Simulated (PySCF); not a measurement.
Gas-phase reaction: As2 + 4 OH ⇌ 2 AsH2 + 2 O2

Energies from PySCF, thermal terms from the rigid-rotor harmonic-oscillator model, ideal gas at 1 bar. † marks an energy on the PBE0/def2-TZVP geometry and frequencies; other levels use their own. MP2 freezes the core. 6-31G* has spherical d functions here. Open shells (unrestricted): OH (multiplicity 2, electronic degeneracy 4), AsH2 (multiplicity 2), O2 (multiplicity 3); the rest are closed-shell singlets. Spin-orbit splitting is ignored; it lowers the true energy and changes the entropy of OH. B3LYP is the form with VWN-RPA correlation. As: all electrons, no relativistic terms. AsH2: computed as isolated molecules; such fragments, hydroxides, amides, oligomers or adducts are transient or little studied in the gas. MP2 isn't extrapolated to the basis-set limit; its ΔH°(298 K) is -104.7 kJ in def2-SVP and -45.2 kJ in def2-TZVPP. The harmonic model lacks anharmonicity and excited electronic states, which grow with temperature; levels with a mode under 35 cm⁻¹ are left out.

```
level              ΔE electronic, kJ  ΔH°(298 K), kJ  ΔS°(298 K), J/K  ΔG°(600 K), kJ
-----------------  -----------------  --------------  ---------------  --------------
B3LYP/6-31G*                    -155            -167             -116             -95
M06-2X/def2-TZVP†                -83             -97             -116             -25
MP2/def2-SVP†                    -91            -105             -116             -33
MP2/def2-TZVPP†                  -31             -45             -116              27
PBE/def2-TZVP†                  -155            -169             -116             -97
PBE0/def2-QZVP†                  -71             -85             -116             -13
PBE0/def2-SVP†                  -152            -166             -116             -94
PBE0/def2-TZVP                   -94            -108             -116             -36
r2SCAN/def2-TZVP†               -106            -120             -116             -48
```
ΔH° is lowest at PBE/def2-TZVP† and highest at MP2/def2-TZVPP†. No reference value is set beside these.
